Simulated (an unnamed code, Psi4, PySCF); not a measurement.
CCl$_{2}$F$_{2}$, triplet, at the geometry of the source list (a higher spin typed on purpose: for a closed-shell molecule this is an excited state), atoms displaced at random by about 0.08 Å a coordinate. Base run: PySCF with HF/6-31G, gradient.

The PySCF input:
```python
from pyscf import gto, scf

mol = gto.M(
    atom='''
F    -0.169724   -0.928984   -0.978115
C     0.087903   -0.083307    0.080652
F    -0.071503   -0.872482    1.108044
Cl   -1.320312    1.068561   -0.105166
Cl    1.543403    0.764656   -0.014571
''',
    basis='6-31g',
    charge=0,
    spin=2,
    verbose=4,
)

mf = scf.UHF(mol)
mf.kernel()
g = mf.nuc_grad_method()
grad = g.kernel()
```

Programs used: unnamed code, Psi4, PySCF; a row that names a program was run with it.

The coordinate followed is z of atom 2.

The base run was repeated with changes; each row names its change, and settings that it needs were set with it.

```csv
change,dE/dx (Eh/bohr),net force (Eh/bohr)
base,0.018820,0.000000
code = unnamed,0.018818,0.000000
density fitting = on,0.018841,0.000000
conv_tol = 1e-11,0.018820,0.000000
finite difference step (bohr) = 1e-3; conv_tol = 1e-11,0.018819,-
finite difference step (bohr) = 0.2; conv_tol = 1e-11,0.019813,-
finite difference step (bohr) = 1e-5; conv_tol = 1e-11,0.018821,-
code = psi4,0.018818,0.000000
density fitting = on; auxbasis_response = off,0.018829,0.002570
finite difference step (bohr) = 1e-4; conv_tol = 1e-11,0.018820,-
conv_tol = 1e-6,0.018843,0.000000
conv_tol = 1e-4,0.021305,0.000000
```

The net force is zero for an exact gradient.

Open shells are given as the SCF converged; they aren't shown to be the lowest states, and a large step between rows can be another state.
